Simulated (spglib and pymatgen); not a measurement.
## K₂NaCrCl₆ in Fm-3m

Space group Fm-3m (No. 225); a = b = c = 10.1744 Å, α = β = γ = 90.00°

| atom | site | symmetry | x | y | z |
|---|---|---|---|---|---|
| K | 8c | -43m | 0.2500 | 0.2500 | 0.2500 |
| Na | 4b | m-3m | 0.5000 | 0.5000 | 0.5000 |
| Cr | 4a | m-3m | 0.0000 | 0.0000 | 0.0000 |
| Cl | 24e | 4m.m | 0.0000 | 0.0000 | 0.2316 |

Question: How many optical modes are there at Γ, of which symmetry, and which show in IR and Raman spectra?

Answer: Point group m-3m, 10 atoms in the primitive cell, 30 modes. Γ = A1g + Eg + T1g + 2T2g + 5T1u + T2u. Acoustic: T1u. IR active: 4T1u. Raman active: A1g + Eg + 2T2g. Silent: T1g + T2u. (Labels as in phonopy's character tables, standard setting.)

Question: State what symmetry allows for the dielectric, piezoelectric and elastic tensors.

Answer: 
| Property | Result |
|---|---|
| Point group | m-3m |
| Centre of inversion | yes |
| Chiral (Sohncke) group | no |
| Spontaneous polarisation | forbidden |
| Dielectric tensor | 1 independent; non-zero ε11, ε22, ε33 |
| Piezoelectric tensor | all zero |
| Elastic tensor | 3 independent; non-zero C11, C12, C13, C22, C23, C33, C44, C55, C66 |

(Cartesian frame: a along x, b in the xy plane; Voigt indices.)

The structure is the DFT-relaxed one (GGA, GGA+U or r2SCAN) of Materials Project entry mp-1206266. Worked out with spglib and pymatgen to 0.01 Å.
